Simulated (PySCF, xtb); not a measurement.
HfOBr, SMILES [O]=[Hf][Br] (connectivity only; charge and spin as stated), neutral, multiplicity 2.

Harmonic wavenumbers (cm⁻¹) from GFN2-xTB (xtb) at its own minimum, in rising order: 77, 159, 727.

Q: What does PBE-D3(BJ)/def2-TZVP in PySCF give at its own minimum? (An estimate is asked for; the answer gives what the named calculation found.)

A: 147, 243, 920. Paired by order, the mean absolute difference is 116 cm⁻¹ and the zero-point energies are 1.4 and 1.9 kcal/mol.
